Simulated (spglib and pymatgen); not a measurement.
## Ba2(AlAg)5 structure problem

This cell was written in a non-standard basis with a shifted origin.

```cif
data_Ag5Al5Ba2
_chemical_formula_sum 'Ag5 Al5 Ba2'
_space_group_name_H-M_alt 'P 1'
_space_group_IT_number 1
_cell_length_a 5.51039
_cell_length_b 7.05123
_cell_length_c 8.69366
_cell_angle_alpha 51.942
_cell_angle_beta 90.000
_cell_angle_gamma 90.000
loop_
_space_group_symop_operation_xyz
  'x, y, z'
loop_
_atom_site_label
_atom_site_type_symbol
_atom_site_fract_x
_atom_site_fract_y
_atom_site_fract_z
_atom_site_occupancy
Ag1 Ag 0.34822 0.43682 0.39132 1
Ag2 Ag 0.84822 0.22162 0.54856 1
Ag3 Ag 0.34822 0.83776 0.40983 1
Ag4 Ag 0.84822 0.45390 0.93242 1
Ag5 Ag 0.34822 0.23870 0.99038 1
Al1 Al 0.09838 0.43096 0.66695 1
Al2 Al 0.59806 0.43096 0.66695 1
Al3 Al 0.09838 0.24456 0.26015 1
Al4 Al 0.59806 0.24456 0.26015 1
Al5 Al 0.84822 0.83776 0.55349 1
Ba1 Ba 0.84822 0.83776 0.14762 1
Ba2 Ba 0.34822 0.83776 0.80703 1
```

Q: What is the symmetry of this crystal? Give space group, standard cell and sites.

A: Orthorhombic, point group mm2, Pearson symbol oS24; the primitive cell holds 12 atoms. Sites, in one of the equivalent choices of origin:

Space group Amm2 (No. 38); a = 5.5104 Å, b = 11.1041 Å, c = 8.6937 Å, α = β = γ = 90.00°

| atom | site | symmetry | x | y | z |
|---|---|---|---|---|---|
| Ba | 2a | mm2 | 0.0000 | 0.0000 | 0.8375 |
| Ba | 2b | mm2 | 0.5000 | 0.5000 | 0.6781 |
| Al | 8f | 1 | 0.2498 | 0.2034 | 0.4940 |
| Al | 2b | mm2 | 0.5000 | 0.5000 | 0.0839 |
| Ag | 4d | m.. | 0.0000 | 0.2005 | 0.2213 |
| Ag | 4e | m.. | 0.5000 | 0.3081 | 0.2709 |
| Ag | 2a | mm2 | 0.0000 | 0.0000 | 0.4403 |

The structure is the DFT-relaxed one (GGA, GGA+U or r2SCAN) of Materials Project entry mp-1228156. (spglib and pymatgen; tolerance 0.01 Å.)
